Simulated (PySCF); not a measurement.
Computed shifts of a molecule C3H5NO, PBE/pcSseg-1 run with PySCF, GIAO, gas phase, equivalent atoms averaged, in ppm (number of nuclei): ¹⁵N: 306.2 (1). ¹³C: 117.9 (1), 67.5 (1), 26.3 (1). ¹H: 4.25 (1), 4.11 (1), 2.69 (1), 2.22 (1), 0.20 (1). References: ¹⁵N against NH3 (σ = 267.0 ppm); ¹³C against TMS (σ = 182.0 ppm); ¹⁷O against H2O (σ = 334.3 ppm); ¹H against TMS (σ = 31.49 ppm), references at their B3LYP-D3(BJ)/def2-TZVP geometries, non-relativistic. Geometry optimised at PBE0-D3(BJ)/def2-SVP. The values are those of a single conformer.

Task: Pick the molecule that these values belong to.
A. CC1=NCO1
B. C[C@@H]1N=CO1
C. C1=NCCO1
D. N#CCCO

Result: D, N#CCCO
